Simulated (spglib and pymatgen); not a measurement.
An unreduced description of a crystal follows.

```
CELL_PARAMETERS angstrom
      5.93484     5.93484     0.00000
      0.00000     5.93484     5.93484
      0.00000   -11.86967     0.00000
ATOMIC_POSITIONS crystal
  Cd 0.00156 0.99857 0.02958
  Cd 0.50156 0.49857 0.27958
  Se 0.74218 0.73919 0.89989
  Se 0.26094 0.73919 0.89989
  Se 0.76094 0.75795 0.40927
  Se 0.26094 0.25795 0.41865
  Se 0.74218 0.25795 0.89989
  Se 0.24218 0.75795 0.40927
  Se 0.76094 0.23919 0.40927
  Se 0.24218 0.23919 0.89051
  Yb 0.75156 0.74857 0.15458
  Yb 0.75156 0.24857 0.65458
  Yb 0.25156 0.74857 0.65458
  Yb 0.25156 0.24857 0.65458
```

**Question.** Determine the space group and list the independent atoms.

**Answer.** Cubic, point group m-3m, Pearson symbol cF56, spinel structure; the primitive cell holds 14 atoms. Sites, in one of the equivalent choices of origin:

Space group Fd-3m, origin choice 1 (No. 227); a = b = c = 11.870 Å, α = β = γ = 90.00°

| atom | site | symmetry | x | y | z |
|---|---|---|---|---|---|
| Yb | 16d | .-3m | 0.6250 | 0.6250 | 0.6250 |
| Cd | 8a | -43m | 0.0000 | 0.0000 | 0.0000 |
| Se | 32e | .3m | 0.3797 | 0.3797 | 0.3797 |

The structure is the DFT-relaxed one (GGA, GGA+U or r2SCAN) of Materials Project entry mp-8268. (spglib and pymatgen; tolerance 0.01 Å.)
